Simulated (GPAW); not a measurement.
# Molecules between Pt chains, relaxed: the backbone

Which features of a molecule set its conductance between two Pt chains?

How it was computed: GPAW 26.7.0 in a basis of numerical atomic orbitals with PAW setups; lead and junction are solved self-consistently in repeated cells 9 Å or more across, their Hamiltonian and overlap matrices go into Green's functions with semi-infinite leads (ASE), and T is the Landauer transmission at zero bias, at the junction cell's Fermi level, for one spin or as the mean of both where a run is spin-polarised. Basis dzp, PBE. The molecule and the nearest metal atoms were first relaxed with plane waves (unnamed code, PBE, force components under 0.03 eV/Å).

What came out:

```tsv
molecule	junction	T	conductance (G₀)	at (K)	thermopower (μV/K)
stilbene-4,4'-dithiol	not flat	0.861	0.798	300	17.2
hydroquinonedithiol	flat	0.303	0.341	300	63.4
ethene-1,2-dithiol	flat	0.143	0.155	300	43.6
hexatriene-1,6-dithiol	flat	0.0933	0.119	300	96.2
butane-1,4-dithiol	not flat	0.00613	0.00752	300	−4.2
heptane-1,7-dithiol	not flat	0.00517	0.00533	300	−6.8
```

**Answer.** T at the Fermi level spans 0.861 (stilbene-4,4'-dithiol) to 0.00517 (heptane-1,7-dithiol). The geometric mean is 0.243 for the 4 conjugated backbones and 0.00563 for the 2 saturated ones, as expected where a π system brings levels near the Fermi level. Of the 6 junctions with a thermopower over 2 μV/K, 4 have a positive one (T falls with energy at the Fermi level, as on the tail of a filled level) and 2 a negative one (T rises, as on the tail of an empty level).

What the numbers leave out: Semilocal functionals put molecular levels too near the Fermi level, which raises T wherever those levels couple to the lead. An evenly spaced straight chain is an idealisation of an electrode: free chains dimerise or zigzag, and their density of states has sharper edges than a bulk metal's. Once the lead is aligned to the junction's end layer, its own Fermi level lies within 0.02 eV of the zero used here in the dzp runs. In molecules of two rings the angle between them, which can shut the π path, isn't listed. The order also hangs on where resonances happen to fall and on how π levels meet the chain's few channels, so it isn't intrinsic to the molecules. No run was spin-polarised, so magnetic states weren't tested. Spin-orbit coupling is left out, which matters for the heavier atoms here. Junctions whose dzp lead is shut at the Fermi level or whose end layer misses the lead by over 0.25 eV were left out, as were kinked alkane chains and, where atoms were relaxed, moves over 2 Å. Flat: chains and heavy atoms share one plane.

Wall times in the study that this comes from, which may hold more runs than are used here (GPAW, transmission, PBE, LCAO, k-mesh 1×1×2, basis dzp, transverse mesh 1×1), on shared hosts:

| formula | atoms | hardware | wall time |
| --- | --- | --- | --- |
| H5Pt8C7S | 42 | 1 thread of Arm Neoverse N1 | 16 min |
| H2Pt8C3SO | 30 | 1 thread of Arm Neoverse N1 | 14 min |
| HPt8CS | 22 | 1 thread of Intel Xeon Platinum 8375C at 2.90GHz (Ice Lake) | 5.4 min |
| H3Pt8C3S | 30 | 1 thread of Arm Neoverse N1 | 11 min |
| H4Pt8C2S | 30 | 1 thread of Arm Neoverse N1 | 8.1 min |
| H14Pt16C7S2 | 39 | 1 thread of Arm Neoverse N1 | 15 min |

[Logs are printed without paths, hosts, clocks, repeated set-up lines and the standing remarks that a program may print on its own settings, such as how far it seeks lower states.]
